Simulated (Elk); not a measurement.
Worked example: self-consistent single point of Li2Se (Fm-3m, 3 atoms in the cell) in Elk.

Method of the run: PBEsol, all-electron FP-LAPW, Elk's shipped species files, APW+lo basis with extra local orbitals run with Elk.

```yaml
crystal:
  lattice:
    - [0.00000, 2.97605, 2.97605]
    - [2.97605, 0.00000, 2.97605]
    - [2.97605, 2.97605, 0.00000]
  atoms:
    - { symbol: Li, position: [0.75000, 0.75000, 0.75000] }
    - { symbol: Li, position: [0.25000, 0.25000, 0.25000] }
    - { symbol: Se, position: [0.00000, 0.00000, 0.00000] }
```

Reference input (self-consistent single point, DFT, PBE, all-electron FP-LAPW, Elk's shipped species files, APW+lo basis with extra local orbitals): xctype = 20; rgkmax = 8; stype = 3; swidth = 0.000367493 Ha; ngridk = 7 7 7; gmaxvr = 14 1/bohr; nxlo = 2; lorbcnd = true; lmaxi = 2. This run's input differs from it in these lines:

```diff
@@ -4,3 +4,3 @@
 xctype
-  20
+  22
```

The program printed (abridged):

```
│ Self-consistent loop started │
│ Loop number : 1 │
 total energy                :     -2448.01192746
│ Loop number : 2 │
 total energy                :     -2447.94982456
RMS change in Kohn-Sham potential (target) :    25.35108324     (  0.1000000000E-05)
Absolute change in total energy (target)   :   0.6210289394E-01 (  0.1000000000E-03)
│ Loop number : 3 │
 total energy                :     -2445.87549806
RMS change in Kohn-Sham potential (target) :    12.92274789     (  0.1000000000E-05)
Absolute change in total energy (target)   :    2.089852223     (  0.1000000000E-03)
│ Loop number : 4 │
   [... lines left out ...]
Absolute change in total energy (target)   :   0.3120418551E-03 (  0.1000000000E-03)
│ Loop number : 13 │
 total energy                :     -2443.69935054
RMS change in Kohn-Sham potential (target) :   0.1184968927E-05 (  0.1000000000E-05)
Absolute change in total energy (target)   :   0.7749841598E-04 (  0.1000000000E-03)
│ Loop number : 14 │
 total energy                :     -2443.69935181
RMS change in Kohn-Sham potential (target) :   0.8224951887E-06 (  0.1000000000E-05)
Absolute change in total energy (target)   :   0.1809915148E-04 (  0.1000000000E-03)
Convergence targets achieved

│ Loop number : 15 │

Energies :
 Fermi                       :     0.653085877180E-01
 total energy                :     -2443.69935223

Density of states at Fermi energy :   0.2721293828E-06
 (states/Hartree/unit cell)

Estimated indirect band gap :   0.1079360768
 from k-point      1 to k-point     15
Estimated direct band gap   :   0.1216755297
 at k-point      1

Charges :
 core                        :    18.00000000
 valence                     :    22.00000000
 interstitial                :    3.108307515
 muffin-tins (core leakage)
  species :    1 (Li)
   atom    1                 :    2.153848012     (   0.000000000    )
   atom    2                 :    2.153848012     (   0.000000000    )
  species :    2 (Se)
   atom    1                 :    32.58399646     (  0.5943198809E-04)
 total in muffin-tins        :    36.89169249
 total calculated charge     :    39.99083297
 total charge                :    40.00000000
 error                       :   0.9167030396E-02

│ Self-consistent loop stopped │
```

The run converged in 15 iterations. The count includes the last loop, which Elk runs after its targets are met. Against the reference run the gap on the mesh goes from 3.090 to 2.937 eV.

The starting cell comes from a database of computed structures (which also holds hypothetical and non-ambient phases and stackings), without a prior relaxation at this level. Values depend on the basis (sphere radii, cutoffs, local orbitals), which need not be converged.
